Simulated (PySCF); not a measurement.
Gas-phase reaction: 2 CH2Cl2 + 2 H → 2 Cl2 + C2H6

Energies from PySCF (xtb for GFN2), thermal terms from the rigid-rotor harmonic-oscillator model, ideal gas at 1 bar. The comparison is the NASA 1993 polynomial table, which mixes measured and estimated data. † marks an energy on the PBE0/def2-TZVP geometry and frequencies; other levels use their own. CCSD(T) freezes the core. Open shells (unrestricted): H (multiplicity 2); the rest are closed-shell singlets. GFN2 has no spin-polarisation term. B3LYP is the form with VWN-RPA correlation. CCSD(T) isn't extrapolated to the basis-set limit; its ΔH°(298 K) is -301.9 kJ in def2-SVP and -319.2 kJ in def2-TZVPP. The harmonic model lacks anharmonicity and excited electronic states, which grow with temperature; levels with a mode under 35 cm⁻¹ are left out. Internal rotation in C2H6 is treated as a harmonic vibration of one conformer, which makes the entropy rough.

ΔH° and ΔS° at 298 K: table -329 kJ, -95 J/K; B3LYP/def2-TZVP† -350 kJ, -96 J/K; BLYP/def2-TZVP† -353 kJ, -96 J/K; CCSD(T)/def2-SVP† -302 kJ, -96 J/K; GFN2-xTB -518 kJ, -98 J/K.

Task: With the heat capacities included, give log10 K at 500, 600, 1000, 1200, 1600 K for each.

Result: 
```csv
T (K),table,B3LYP/def2-TZVP†,BLYP/def2-TZVP†,CCSD(T)/def2-SVP†,GFN2-xTB
500,29.3,31.4,31.7,26.4,48.7
600,23.4,25.2,25.5,21.0,39.6
1000,11.6,12.6,12.8,10.1,21.1
1200,8.6,9.4,9.5,7.3,16.4
1600,4.8,5.4,5.5,3.8,10.5
```
Ten kJ in ΔG° is worth 1.04 decades in K at 500 K and 0.33 at 1600 K. Holding ΔH° and ΔS° at their 298 K values would give 5.8 (table), 6.4 (B3LYP/def2-TZVP†), 6.5 (BLYP/def2-TZVP†) at 1600 K.
